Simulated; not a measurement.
Potential energy curve for BH, singlet.

Level of theory: SC NEVPT2 on CASSCF(4,5)/def2-TZVP, frozen core.

The batch members p0 to p21 hold the bond at 0.99, 1.05, 1.13, 1.16, 1.22, 1.24, 1.28, 1.31, 1.38, 1.44, 1.53, 1.66, 1.86, 2.08, 2.24, 2.48, 2.72, 3.03, 3.32, 3.73, 4.36, 5.03 Å.

Input:

Input for the program:
```yaml
# input.yaml
basis:
  gaussian: { orbitals: def2-tzvp }
correlation:
  method: sc_nevpt2
  electrons: outside_noble_gas
  active_space:
    shells:
      - { l: s, shell: 2, species: B }
      - { l: p, shell: 2, species: B }
      - { l: s, shell: 1, species: H }
    window: { electrons: 4, orbitals: 5 }
scf:
  omitted_lower_state_checks: [cluster_reference, increment]
batch:
  members: [p0.yaml, p1.yaml, p2.yaml, p3.yaml, p4.yaml, p5.yaml, p6.yaml, p7.yaml, p8.yaml, p9.yaml, p10.yaml, p11.yaml, p12.yaml, p13.yaml, p14.yaml, p15.yaml, p16.yaml, p17.yaml, p18.yaml, p19.yaml, p20.yaml, p21.yaml]

# p11.yaml, one of the 22 members of this batch
crystal:
  periodic: [false, false, false]
  atoms:
    - { symbol: B, position_ang: [0.0, 0.0, 0.0] }
    - { symbol: H, position_ang: [0.0, 0.0, 1.66] }
total_charge: 0
magnetization:
  spin_polarized: false
```

Lines of the output on each member:

```
Member 0: Total energy: -685.17813727 eV, -25.1798321144 hartree
Member 0: Checks for a lower state left out: starts, cluster_reference, orbital_swaps, neighbouring_geometries, increment
Member 2: Total energy: -685.97645348 eV, -25.2091696940 hartree
Member 2: Checks for a lower state left out: starts, cluster_reference, orbital_swaps, neighbouring_geometries, increment
Member 1: Total energy: -685.63338028 eV, -25.1965619862 hartree
Member 1: Checks for a lower state left out: starts, cluster_reference, orbital_swaps, neighbouring_geometries, increment
Member 3: Total energy: -686.04647836 eV, -25.2117430606 hartree
Member 3: Checks for a lower state left out: starts, cluster_reference, orbital_swaps, neighbouring_geometries, increment
Member 4: Total energy: -686.11441491 eV, -25.2142396830 hartree
Member 4: Checks for a lower state left out: starts, cluster_reference, orbital_swaps, neighbouring_geometries, increment
Member 5: Total energy: -686.11933703 eV, -25.2144205675 hartree
Member 5: Checks for a lower state left out: starts, cluster_reference, orbital_swaps, neighbouring_geometries, increment
Member 6: Total energy: -686.10760774 eV, -25.2139895240 hartree
Member 6: Checks for a lower state left out: starts, cluster_reference, orbital_swaps, neighbouring_geometries, increment
Member 7: Total energy: -686.08269700 eV, -25.2130740713 hartree
Member 7: Checks for a lower state left out: starts, cluster_reference, orbital_swaps, neighbouring_geometries, increment
Member 8: Total energy: -685.98281799 eV, -25.2094035852 hartree
Member 8: Checks for a lower state left out: starts, cluster_reference, orbital_swaps, neighbouring_geometries, increment
Member 9: Total energy: -685.86283018 eV, -25.2049941147 hartree
Member 9: Checks for a lower state left out: starts, cluster_reference, orbital_swaps, neighbouring_geometries, increment
Member 10: Total energy: -685.64522544 eV, -25.1969972878 hartree
Member 10: Checks for a lower state left out: starts, cluster_reference, orbital_swaps, neighbouring_geometries, increment
Member 11: Total energy: -685.29116295 eV, -25.1839857313 hartree
Member 11: Checks for a lower state left out: starts, cluster_reference, orbital_swaps, neighbouring_geometries, increment
Member 12: Total energy: -684.73622733 eV, -25.1635922235 hartree
Member 12: Checks for a lower state left out: starts, cluster_reference, orbital_swaps, neighbouring_geometries, increment
Member 13: Total energy: -684.18377366 eV, -25.1432899256 hartree
Member 13: Checks for a lower state left out: starts, cluster_reference, orbital_swaps, neighbouring_geometries, increment
Member 14: Total energy: -683.84110488 eV, -25.1306970800 hartree
Member 14: Checks for a lower state left out: starts, cluster_reference, orbital_swaps, neighbouring_geometries, increment
Member 15: Total energy: -683.43085355 eV, -25.1156206218 hartree
Member 15: Checks for a lower state left out: starts, cluster_reference, orbital_swaps, neighbouring_geometries, increment
Member 17: Total energy: -682.91628611 eV, -25.0967106172 hartree
Member 17: Checks for a lower state left out: starts, cluster_reference, orbital_swaps, neighbouring_geometries, increment
Member 18: Total energy: -682.80938315 eV, -25.0927820058 hartree
Member 18: Checks for a lower state left out: starts, cluster_reference, orbital_swaps, neighbouring_geometries, increment
Member 16: Total energy: -683.14149705 eV, -25.1049869667 hartree
Member 16: Checks for a lower state left out: starts, cluster_reference, orbital_swaps, neighbouring_geometries, increment
Member 19: Total energy: -682.70901460 eV, -25.0890935297 hartree
Member 19: Checks for a lower state left out: starts, cluster_reference, orbital_swaps, increment
Member 20: Total energy: -682.71333233 eV, -25.0892522033 hartree
Member 20: Checks for a lower state left out: starts, cluster_reference, orbital_swaps, increment
Member 21: Total energy: -682.71356467 eV, -25.0892607416 hartree
Member 21: Checks for a lower state left out: starts, cluster_reference, orbital_swaps, increment
```
